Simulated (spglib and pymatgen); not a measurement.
A powder of TaP is hexagonal.

Simulated powder pattern, Cu Kα, λ = 1.54184 Å (kinematic, ideal powder, no thermal factors, no anomalous dispersion; the 18 strongest lines at most, above 1 %, up to 2θ = 90°):

```tsv
2θ (°)	I/Imax (%)
26.92	29
31.10	77
41.59	100
55.34	25
55.49	8.2
62.59	18
64.85	10
64.99	20
71.54	21
82.22	16
88.58	1.3
```

Question: Assign Miller indices and find the cell.

Answer: Centring P, a = 3.3203 Å, b = 3.3203 Å, c = 3.3120 Å, α = 90.00°, β = 90.00°, γ = 120.00°. Lines: 26.92° (0001), 31.10° (1 0 -1 0), 41.59° (1 0 -1 1), 55.34° (1 1 -2 0), 55.49° (0002), 62.59° (1 1 -2 1), 64.85° (2 0 -2 0), 64.99° (1 0 -1 2), 71.54° (2 0 -2 1), 82.22° (1 1 -2 2), 88.58° (0003). The structure behind the pattern has space group P-6m2 (No. 187); the lines alone need not fix it.

Coordinates from mp-1187244 of the Materials Project (computed, not measured). (spglib and pymatgen; tolerance 0.01 Å.)
